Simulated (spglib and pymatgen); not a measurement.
```yaml
crystal:
  lattice:
    - [8.53370, 0.00000, 0.00000]
    - [0.00000, 6.21460, 0.00000]
    - [-1.68512, 0.00000, 10.73352]
  atoms:
    - { symbol: Ba, position: [0.71360, 0.25000, 0.29340] }
    - { symbol: Ba, position: [0.28640, 0.75000, 0.70660] }
    - { symbol: Ba, position: [0.99700, 0.25000, 0.62770] }
    - { symbol: Ba, position: [0.00300, 0.75000, 0.37230] }
    - { symbol: Ba, position: [0.55460, 0.25000, 0.62230] }
    - { symbol: Ba, position: [0.44540, 0.75000, 0.37770] }
    - { symbol: Ba, position: [0.18560, 0.25000, 0.08980] }
    - { symbol: Ba, position: [0.81440, 0.75000, 0.91020] }
    - { symbol: W, position: [0.22880, 0.25000, 0.39940] }
    - { symbol: W, position: [0.77120, 0.75000, 0.60060] }
    - { symbol: N, position: [0.96340, 0.75000, 0.70940] }
    - { symbol: N, position: [0.03660, 0.25000, 0.29060] }
    - { symbol: N, position: [0.75440, 0.50430, 0.49840] }
    - { symbol: N, position: [0.24560, 0.49570, 0.50160] }
    - { symbol: N, position: [0.24560, 0.00430, 0.50160] }
    - { symbol: N, position: [0.75440, 0.99570, 0.49840] }
    - { symbol: N, position: [0.38950, 0.25000, 0.29960] }
    - { symbol: N, position: [0.61050, 0.75000, 0.70040] }
    - { symbol: Cl, position: [0.67460, 0.75000, 0.16610] }
    - { symbol: Cl, position: [0.32540, 0.25000, 0.83390] }
    - { symbol: Cl, position: [0.15840, 0.75000, 0.09990] }
    - { symbol: Cl, position: [0.84160, 0.25000, 0.90010] }
```

**Question.** Compute the reciprocal basis b1, b2, b3 (a_i·b_j = 2π δ_ij).

**Answer.** rows in 1/Å:
```
0.7363  0.0000  0.1156
0.0000  1.0110  0.0000
0.0000  0.0000  0.5854
```

Zone volume 0.4358 Å⁻³.

**Question.** Reduce the Γ-centred 4×4×2 Monkhorst–Pack mesh by symmetry and time reversal: how many points are left?

**Answer.** 18 of 32.

The structure is the DFT-relaxed one (GGA, GGA+U or r2SCAN) of Materials Project entry mp-570453. (spglib and pymatgen; tolerance 0.01 Å.)
